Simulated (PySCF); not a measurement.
Gas-phase reaction: Si2H6 + 2 SiH2F2 ⇌ 4 SiHF + 3 H2

Computed with PySCF and rigid-rotor harmonic-oscillator thermochemistry at 1 bar. † marks an energy on the PBE0/def2-TZVP geometry and frequencies; other levels use their own. MP2 freezes the core. 6-31G* has spherical d functions here. All species are closed-shell singlets. SiHF: computed as isolated molecules; such fragments, hydroxides, amides, oligomers or adducts are transient or little studied in the gas. MP2 isn't extrapolated to the basis-set limit; its ΔH°(298 K) is 892.1 kJ in def2-SVP and 902.6 kJ in def2-TZVPP. The harmonic model lacks anharmonicity and excited electronic states, which grow with temperature; levels with a mode under 35 cm⁻¹ are left out. Internal rotation in Si2H6 is treated as a harmonic vibration of one conformer, which makes the entropy rough.

```csv
level,"ΔE electronic, kJ","ΔH°(298 K), kJ","ΔS°(298 K), J/K","ΔG°(1200 K), kJ"
HF/6-31G*,944,883,553,205
MP2/def2-TZVPP†,956,903,549,235
PBE/def2-SVP,906,854,548,189
PBE0/def2-SVP†,963,909,549,242
PBE0/def2-TZVP,952,898,549,231
ωB97M-V/def2-TZVP†,882,828,549,161
```
ΔH° is lowest at ωB97M-V/def2-TZVP† and highest at PBE0/def2-SVP†. No reference value is set beside these.
